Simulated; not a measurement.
Breaking a bond: FBe (cation, charge +1), lowest triplet found (which spin is the ground state isn't settled by this scan).

Level of theory: full CI/cc-pVDZ, frozen core.

### Question
Relative to R = 1.91 Å, what are the energies at R = 1.33, 2.23, 2.46, 3.38 Å?

### Answer
179.3 kJ/mol at 1.33 Å, 8.4 kJ/mol at 2.23 Å, 17.0 kJ/mol at 2.46 Å, 37.3 kJ/mol at 3.38 Å.
